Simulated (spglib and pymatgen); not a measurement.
Total pair distribution g(r) of the ideal crystal, all pairs weighted alike, broadened by a Gaussian of σ = 0.08 Å:

(r (Å), g(r)): (1.5, 0.00); (1.6, 0.01); (1.7, 0.14); (1.8, 0.82); (1.9, 1.42); (2.0, 2.13); (2.1, 2.37); (2.2, 1.43); (2.3, 0.50); (2.4, 0.13); (2.5, 0.28); (2.6, 0.50); (2.7, 1.31); (2.8, 2.43); (2.9, 2.48); (3.0, 1.11); (3.1, 0.16); (3.2, 0.02); (3.3, 0.19); (3.4, 0.80); (3.5, 0.98); (3.6, 0.79); (3.7, 1.07); (3.8, 1.01); (3.9, 1.23); (4.0, 1.50); (4.1, 1.17); (4.2, 1.07); (4.3, 0.79); (4.4, 0.71); (4.5, 1.02); (4.6, 1.17); (4.7, 0.96); (4.8, 0.99); (4.9, 1.27); (5.0, 1.55); (5.1, 1.03); (5.2, 0.88); (5.3, 1.14); (5.4, 1.02); (5.5, 0.89); (5.6, 0.91); (5.7, 0.85); (5.8, 0.94); (5.9, 0.78); (6.0, 0.80)

Pick the candidate that matches the pair distribution.
(A) NbSbO4, Pnna (No. 52), a = 5.6081 Å, b = 11.9131 Å, c = 5.0163 Å, α = β = γ = 90.00°
(B) SbAsO3, P2₁/c (No. 14), a = 4.5824 Å, b = 13.1808 Å, c = 6.8043 Å, α = γ = 90.00°, β = 126.87°
(C) Nb3Sb2Te5, I-43m (No. 217), a = b = c = 9.9075 Å, α = β = γ = 90.00°

A, NbSbO4, Pnna (No. 52), a = 5.6081 Å, b = 11.9131 Å, c = 5.0163 Å, α = β = γ = 90.00°

Other candidates: Nb3Sb2Te5, DFT-relaxed, Materials Project mp-569571; SbAsO3, DFT-relaxed, Materials Project mp-28109.

Coordinates from mp-3612 of the Materials Project (computed, not measured). By spglib and pymatgen, symprec 0.01 Å.
